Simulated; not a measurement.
Unnamed-code run on Tl5Se2I (I4/mcm, 16 atoms in the cell): self-consistent single point.

Level of theory: PBEsol, default PAW files made with PBE (plane waves; the unnamed code).

```
CELL_PARAMETERS angstrom
     -4.45900     4.45900     7.02195
      4.45900    -4.45900     7.02195
      4.45900     4.45900    -7.02195
ATOMIC_POSITIONS crystal
  Tl 0.28115 0.49317 0.50000
  Tl 0.71885 0.50683 0.50000
  Tl 0.49317 0.99317 0.21202
  Tl 0.50683 0.00683 0.78798
  Tl 0.99317 0.78115 0.50000
  Tl 0.00683 0.21885 0.50000
  Tl 0.78115 0.28115 0.78798
  Tl 0.21885 0.71885 0.21202
  Tl 0.00000 0.00000 0.00000
  Tl 0.50000 0.50000 0.00000
  Se 0.83750 0.33750 0.17500
  Se 0.16250 0.66250 0.82500
  Se 0.33750 0.16250 0.50000
  Se 0.66250 0.83750 0.50000
  I  0.25000 0.25000 0.00000
  I  0.75000 0.75000 0.00000
```

Reference input (self-consistent single point, DFT, PBEsol, plane waves, default PAW files made with PBE): basis.ecutwfc = 420 eV; kpoints.mp_grid.grid = 3 3 3; hamiltonian.xc = pbesol; hamiltonian.pseudopotentials = {kind: paw} (the program's default PAW files); scf.occupations.method = fixed. This run's input differs from it in these lines:

Input for the unnamed code:
```diff
@@ -23,3 +23,3 @@
 basis:
-  ecutwfc: 420.0 eV
+  ecutwfc: 250.0 eV
 kpoints:
```

Output (repeated stretches shortened):

```
SCF iter   1: F=—  HF=-149514.326024 eV  |F-HF|=—  |Δ(HF+E_count)|=         —  Δρ=1.44e-2  dr2=7.30e-1  ethr=1.77e-3  ⟨swp⟩=4.8  Hψ=2283  notcnv=0  defer=124
all-band conjugate gradients solve this SCF's bands
preconditioner: auto → Resta (q_TF=auto, 2.350 Å⁻¹)
SCF iter   2: F=—  HF=-149513.775441 eV  |F-HF|=—  |Δ(HF+E_count)|=   5.51e-1  Δρ=5.73e-3  dr2=7.96e-2  ethr=3.20e-4  ⟨swp⟩=2.0  Hψ=1644  notcnv=0  defer=126
   [... lines left out ...]
SCF iter   5: F=—  HF=-149513.747566 eV  |F-HF|=—  |Δ(HF+E_count)|=   1.37e-4  Δρ=5.80e-5  dr2=2.29e-5  ethr=5.72e-7  ⟨swp⟩=2.0  Hψ=1202  notcnv=0  defer=126
SCF iter   6: F=—  HF=-149513.747292 eV  |F-HF|=—  |Δ(HF+E_count)|=   2.75e-4  Δρ=1.94e-5  dr2=3.83e-6  ethr=1.01e-8  ⟨swp⟩=2.0  Hψ=1419  notcnv=0  defer=113
SCF iter   7: F=—  HF=-149513.747294 eV  |F-HF|=—  |Δ(HF+E_count)|=   2.30e-6  Δρ=5.11e-6  dr2=2.85e-7  ethr=1.68e-9  ⟨swp⟩=2.0  Hψ=1280  notcnv=0  defer=113
SCF iter   8: F=-149513.747294 eV  HF=-149513.747294 eV  |F-HF|=1.11e-8  |Δ(HF+E_count)|=   1.61e-7  Δρ=1.50e-6  dr2=1.88e-8  ethr=4.39e-11  ⟨swp⟩=12.8  Hψ=4317  notcnv=0
SCF 1 converged in 8 iterations: F = -149513.747294 eV  dr2 = 1.88e-8
Free energy (F): -149513.747294 eV
Internal energy: -149513.747294 eV  (E = F + TS)
E sigma→0 (E₀):  -149513.747294 eV
Fermi energy:    6.531716 eV
--- Forces (eV/Å), atoms counted from 1 ---
  atom   1  Tl    -0.00428376     0.00428376    -0.22297435
  atom   2  Tl     0.00428376    -0.00428376     0.22297435
  atom   3  Tl    -0.00428376    -0.00428376    -0.22297435
  atom   4  Tl     0.00428376     0.00428376     0.22297435
  atom   5  Tl     0.00428376    -0.00428376    -0.22297435
  atom   6  Tl    -0.00428376     0.00428376     0.22297435
  atom   7  Tl     0.00428376     0.00428376    -0.22297435
  atom   8  Tl    -0.00428376    -0.00428376     0.22297435
  atom   9  Tl     0.00000000     0.00000000     0.00000000
   [... lines left out ...]
  atom  16  I     -0.00000000     0.00000000     0.00000000
--- Stress (GPa, compression-positive) ---
       -2.651894       0.000000       0.000000
        0.000000      -2.651894       0.000000
        0.000000       0.000000      -2.402217
  P = ⅓ Tr σ = -2.5687 GPa (-25.687 kbar)
  The stress holds the Pulay correction. Without it, at fixed plane waves, as pw.x and ABINIT print it: P = -24.2206 GPa
```

The run converged in 8 iterations. Against the reference run the free energy rises by 637 meV/atom, the pressure hardly changes (-2.56 to -2.57 GPa), the largest force hardly changes (0.219 to 0.223 eV/Å) and the gap on the mesh goes from 0.705 to 0.716 eV.

The starting cell comes from a database of computed structures (which also holds hypothetical and non-ambient phases and stackings), without a prior relaxation at this level. Its lattice was rescaled by a random factor within 2.5 % of one. Spin-orbit coupling is off. The unnamed code's pressure includes its estimate of the finite-basis (Pulay) stress. Without the estimate this run gives -24.22 GPa. The cutoff lies below the one recommended for these files.
